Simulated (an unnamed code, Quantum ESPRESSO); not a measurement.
# Al2Se2, 2 layers, AA' stacking: the gap along the path at a withheld member of a series

Method. Quantum ESPRESSO 7.5, PBE, GBRV ultrasoft. Cell and atoms are relaxed without a field with a D3(BJ) correction and then held. Sawtooth field with dipole correction, 17 Å of vacuum in the starting cell, Fermi-Dirac smearing of 0.002 Ry; bands along a path at each field. The series steps the field along the normal.

```tsv
field along the normal	gap along the path (eV)
0 V/Å	1.630
0.05 V/Å	1.623
0.2 V/Å	1.528
0.3 V/Å	1.427
0.4 V/Å	1.311
```

To predict: What is the gap along the path at 0.1 V/Å?

By hand: The rows at 0.05 V/Å and 0.2 V/Å give a slope of (1.528 − (1.623))/(0.2 − (0.05)) = −0.6333, so a straight line gives 1.591 eV. A parabola through these and the row at 0 V/Å gives 1.604 eV.

**Check.** 1.602 eV. The line misses by −0.011 and the parabola by +0.002 eV. The parabola does better.

**Limits.** Ions are held; semilocal gaps are too small; in strong fields empty levels can belong to the vacuum; one stacking. Members without a usable value, or on the other side of zero field or charge, are not listed.

Wall times in the study that this comes from, which may hold more runs than are used here (PBE, AlSe, 8 atoms), all on 4 MPI ranks of Arm Neoverse V1, shared host:

| program | run | k-mesh | cutoff | runs | wall time |
| --- | --- | --- | --- | --- | --- |
| Quantum ESPRESSO's pw.x | SCF | 6×6×1 | 40 Ry | 11 | 38 to 86 s each |
| Quantum ESPRESSO's pp.x | post-processing | – | – | 11 | 1 s each |
| Quantum ESPRESSO's pw.x | bands at fixed density | – | 40 Ry | 11 | 52 to 58 s each |

Each time is that of one step. Some steps read the files of earlier runs, which need not all be listed here.

[Logs are printed without paths, hosts, clocks, repeated set-up lines and the standing remarks that a program may print on its own settings, such as how far it seeks lower states.]
